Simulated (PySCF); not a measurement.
Gas-phase reaction: 4 SiH₃Cl = Si₂H₅ + 2 SiH₂Cl₂ + 3 H

Method: PySCF energies plus ideal-gas RRHO corrections (1 bar). † marks an energy on the PBE0/def2-TZVP geometry and frequencies; other levels use their own. CCSD(T) freezes the core. 6-31G* has spherical d functions here. Open shells (unrestricted): Si₂H₅ (multiplicity 2), H (multiplicity 2); the rest are closed-shell singlets. Si₂H₅: computed as isolated molecules; such fragments, hydroxides, amides, oligomers or adducts are transient or little studied in the gas. CCSD(T) isn't extrapolated to the basis-set limit; its ΔH°(298 K) is 773.4 kJ in def2-SVP and 800.1 kJ in def2-TZVPP. The harmonic model lacks anharmonicity and excited electronic states, which grow with temperature; levels with a mode under 35 cm⁻¹ are left out. Internal rotation in Si₂H₅ is treated as a harmonic vibration of one conformer, which makes the entropy rough.

ΔH° and ΔS° at 298 K: BLYP/def2-TZVP† 799 kJ, 207 J/K; CCSD(T)/def2-SVP† 773 kJ, 207 J/K; HF/6-31G* 646 kJ, 204 J/K; PBE/def2-TZVP† 750 kJ, 207 J/K; PBE0/def2-SVP† 751 kJ, 207 J/K; LDA/def2-TZVP† 817 kJ, 207 J/K.

### Question
With the heat capacities included, give log10 K (1 bar) at 500, 600, 1200, 2000, 2500 K from BLYP/def2-TZVP†, CCSD(T)/def2-SVP†, HF/6-31G*, PBE/def2-TZVP†, PBE0/def2-SVP†, LDA/def2-TZVP†.

### Answer
| T (K) | BLYP/def2-TZVP† | CCSD(T)/def2-SVP† | HF/6-31G* | PBE/def2-TZVP† | PBE0/def2-SVP† | LDA/def2-TZVP† |
|---|---|---|---|---|---|---|
| 500 | -72.3 | -69.7 | -56.4 | -67.3 | -67.4 | -74.2 |
| 600 | -58.2 | -56.0 | -45.0 | -54.0 | -54.1 | -59.7 |
| 1200 | -22.5 | -21.3 | -15.9 | -20.3 | -20.4 | -23.2 |
| 2000 | -7.9 | -7.2 | -3.9 | -6.6 | -6.7 | -8.4 |
| 2500 | -3.5 | -3.0 | -0.3 | -2.5 | -2.5 | -3.9 |
